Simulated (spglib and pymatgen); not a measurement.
Space group Amm2 (No. 38); a = 8.569 Å, b = 5.387 Å, c = 9.380 Å, α = 90.00°, β = 90.00°, γ = 90.00°

```csv
atom,site,symmetry,x,y,z
Ho,4c,.m.,0.1853,0.0000,0.6670
Ho,4c,.m.,0.3010,0.0000,0.3372
Al,2a,mm2,0.0000,0.0000,0.1638
Al,4e,m..,0.5000,0.2442,0.0816
Al,2b,mm2,0.5000,0.5000,0.3361
Fe,4c,.m.,0.2375,0.0000,0.9931
Fe,4d,m..,0.0000,0.2532,0.4211
```

Question: Generate every atomic position in the conventional cell.

Answer: 24 atoms, in fractional coordinates:

```
atom       x       y       z
----  ------  ------  ------
Ho    0.1853  0.0000  0.6670
Ho    0.1853  0.5000  0.1670
Ho    0.8147  0.0000  0.6670
Ho    0.8147  0.5000  0.1670
Ho    0.3010  0.0000  0.3372
Ho    0.3010  0.5000  0.8372
Ho    0.6990  0.0000  0.3372
Ho    0.6990  0.5000  0.8372
Al    0.0000  0.0000  0.1638
Al    0.0000  0.5000  0.6638
Al    0.5000  0.2442  0.0816
Al    0.5000  0.2558  0.5816
Al    0.5000  0.7442  0.5816
Al    0.5000  0.7558  0.0816
Al    0.5000  0.0000  0.8361
Al    0.5000  0.5000  0.3361
Fe    0.2375  0.0000  0.9931
Fe    0.2375  0.5000  0.4931
Fe    0.7625  0.0000  0.9931
Fe    0.7625  0.5000  0.4931
Fe    0.0000  0.2468  0.9211
Fe    0.0000  0.2532  0.4211
Fe    0.0000  0.7468  0.4211
Fe    0.0000  0.7532  0.9211
```

The structure is the DFT-relaxed one (GGA, GGA+U or r2SCAN) of Materials Project entry mp-1223944. (spglib and pymatgen; tolerance 0.01 Å.)
